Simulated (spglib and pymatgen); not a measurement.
```cif
data_Cu16Mg4Sn4
_chemical_formula_sum 'Mg4 Cu16 Sn4'
_space_group_name_H-M_alt 'F-43m'
_space_group_IT_number 216
_space_group_name_Hall 'F -4 2 3'
_cell_length_a 6.98386
_cell_length_b 6.98386
_cell_length_c 6.98386
_cell_angle_alpha 90.000
_cell_angle_beta 90.000
_cell_angle_gamma 90.000
loop_
_atom_site_label
_atom_site_type_symbol
_atom_site_symmetry_multiplicity
_atom_site_Wyckoff_symbol
_atom_site_fract_x
_atom_site_fract_y
_atom_site_fract_z
_atom_site_occupancy
Mg1 Mg 4 d 0.75000 0.75000 0.75000 1
Cu1 Cu 16 e 0.37550 0.37550 0.37550 1
Sn1 Sn 4 a 0.00000 0.00000 0.00000 1
```

Compute the powder pattern for neutron radiation (λ = 1.5401 Å).

Simulated powder pattern, neutron, λ = 1.5401 Å (kinematic, ideal powder, no thermal factors, coherent scattering alone; the 30 strongest lines at most, above 1 %, up to 2θ = 90°):

```
2θ (°)  d (Å)  I/Imax (%)          hkl
------  -----  ----------  -----------
22.02   4.032          11        (111)
36.34   2.469          16        (220)
42.90   2.106         100        (311)
44.91   2.016          52        (222)
52.34   1.746          12        (400)
57.45   1.602         5.8        (331)
65.39   1.426          12        (422)
69.91   1.344          62  (511)+(333)
77.18   1.235          66        (440)
81.43   1.180         7.2        (531)
88.43   1.104         8.6        (620)
```

Structure: Materials Project mp-3676, relaxed with DFT. Analysis: spglib and pymatgen, 0.01 Å.
